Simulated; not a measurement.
Pair distribution function (O-Ti) of TiO2 (rutile type), cell Ti32O64, with the crystal as the starting point [in the run: it stayed crystalline; mean temperature 303 K (target 300 K); density 4.08 g/cm³, volume +4 % from the start crystal's; Γ point only, which a denser mesh shifts by -0.1 GPa in pressure and 0.04 eV/Å in forces], from MD at 303 K. All values below come from PBE (plane waves, PAW). Volume per atom 10.84 Å³, mean pressure 0.3 GPa.

```
r (Å) | g(r)
     1.18 |  0.00
     1.22 |  0.00
     1.26 |  0.00
     1.30 |  0.00
     1.34 |  0.00
     1.38 |  0.00
     1.42 |  0.00
     1.46 |  0.00
     1.50 |  0.00
     1.54 |  0.00
     1.58 |  0.00
     1.62 |  0.00
     1.66 |  0.00
     1.70 |  0.02
     1.74 | # 0.21
     1.78 | ##### 1.17
     1.82 | ############ 2.91
     1.86 | ####################### 5.36
     1.90 | ############################ 6.61
     1.94 | ############################## 7.03
     1.98 | ########################### 6.42
     2.02 | ######################### 5.76
     2.06 | #################### 4.77
     2.10 | ############### 3.42
     2.14 | ########## 2.37
     2.18 | ####### 1.53
     2.22 | #### 0.89
     2.26 | ## 0.50
     2.30 | # 0.21
     2.34 |  0.11
     2.38 |  0.04
     2.42 |  0.01
     2.46 |  0.01
     2.50 |  0.00
     2.54 |  0.00
     2.58 |  0.00
     2.62 |  0.00
     2.66 |  0.00
     2.70 |  0.00
     2.74 |  0.00
     2.78 |  0.00
     2.82 |  0.00
     2.86 |  0.00
     2.90 |  0.00
     2.94 |  0.00
     2.98 |  0.00
     3.02 |  0.00
     3.06 |  0.00
     3.10 |  0.01
     3.14 |  0.02
     3.18 |  0.03
     3.22 |  0.06
     3.26 | # 0.16
     3.30 | # 0.32
     3.34 | ## 0.53
     3.38 | #### 0.88
     3.42 | ##### 1.27
     3.46 | ####### 1.72
     3.50 | ######### 2.17
     3.54 | ########## 2.43
     3.58 | ########### 2.50
     3.62 | ########## 2.31
     3.66 | ######### 2.02
     3.70 | ####### 1.52
     3.74 | ##### 1.07
     3.78 | ### 0.75
     3.82 | ## 0.44
     3.86 | # 0.33
     3.90 | ## 0.42
     3.94 | ### 0.63
     3.98 | #### 0.89
     4.02 | ##### 1.23
     4.06 | ###### 1.52
     4.10 | ####### 1.67
     4.14 | ######## 1.85
     4.18 | ####### 1.72
     4.22 | ####### 1.53
     4.26 | ##### 1.24
     4.30 | #### 0.94
     4.34 | ### 0.74
     4.38 | ### 0.72
     4.42 | #### 0.85
     4.46 | ##### 1.20
     4.50 | ####### 1.70
     4.54 | ######### 2.11
     4.58 | ########## 2.46
     4.62 | ########### 2.65
```

### Question
State where the first shell ends and the number of neighbours in it.

### Answer
g is nil from 2.5 to 3.1 Å, so any cut there serves; 3.0 Ti round each O and 6.0 O round each Ti in the shell, from n = 4πρ∫r²g(r)dr.
